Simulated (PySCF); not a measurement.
Gas-phase reaction: H₂BNH₂ + BF₃ = 2 BH₂F + F + N

Energies from PySCF (xtb for GFN2), thermal terms from the rigid-rotor harmonic-oscillator model, ideal gas at 1 bar. † marks an energy on the PBE0/def2-TZVP geometry and frequencies; other levels use their own. MP2 and CCSD(T) freeze the core. 6-31G* has spherical d functions here. Open shells (unrestricted): F (multiplicity 2, electronic degeneracy 6), N (multiplicity 4); the rest are closed-shell singlets. GFN2 has no spin-polarisation term. Spin-orbit splitting is ignored; it lowers the true energy and changes the entropy of F. H₂BNH₂, BH₂F: computed as isolated molecules; such fragments, hydroxides, amides, oligomers or adducts are transient or little studied in the gas. MP2 isn't extrapolated to the basis-set limit; its ΔH°(298 K) is 1131.0 kJ in def2-SVP and 1168.3 kJ in def2-TZVPP. CCSD(T) isn't extrapolated to the basis-set limit; its ΔH°(298 K) is 1076.5 kJ in def2-SVP and 1109.8 kJ in def2-TZVPP. The harmonic model lacks anharmonicity and excited electronic states, which grow with temperature; levels with a mode under 35 cm⁻¹ are left out.

ΔH° and ΔS° at 298 K: CCSD(T)/def2-SVP† 1077 kJ, 276 J/K; GFN2-xTB 1320 kJ, 273 J/K; HF/6-31G* 731 kJ, 277 J/K; M06-2X/def2-TZVP† 1158 kJ, 276 J/K; MP2/def2-TZVPP† 1168 kJ, 276 J/K.

With the heat capacities included, give log10 K (1 bar) at 500, 1000, 1200, 1800, 2000 K from CCSD(T)/def2-SVP†, GFN2-xTB, HF/6-31G*, M06-2X/def2-TZVP†, MP2/def2-TZVPP†.


```tsv
T (K)	CCSD(T)/def2-SVP†	GFN2-xTB	HF/6-31G*	M06-2X/def2-TZVP†	MP2/def2-TZVPP†
500	-98.0	-123.6	-61.8	-106.4	-107.5
1000	-41.5	-54.5	-23.4	-45.8	-46.3
1200	-32.1	-42.9	-17.0	-35.7	-36.1
1800	-16.5	-23.7	-6.3	-18.8	-19.1
2000	-13.3	-19.9	-4.2	-15.4	-15.7
```
